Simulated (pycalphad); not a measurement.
Computed with pycalphad from the COST 507 light-alloy database (1999), at 1 atm. These are 1990s assessments: newer ones move some temperatures and phases. Amounts are mole fractions of atoms.

Task: Give the equilibrium state of Al-56.79Ce (wt.%) at 677 °C.

Result: AL11_CEND3L, fraction 0.931, with 58.6 Ce wt.%; liquid, fraction 0.069, with 16.1 Ce wt.%.

Task: Give the equilibrium state of Al-56.79Ce (wt.%) at 1127 °C.

Result: AL11_CEND3H, fraction 0.871, with 58.6 Ce wt.%; liquid, fraction 0.129, with 41.2 Ce wt.%.

Database names, with the compositions (at.%) that they take in these runs: AL11_CEND3H: Al 79 Ce 21; AL11_CEND3L: Al 79 Ce 21.
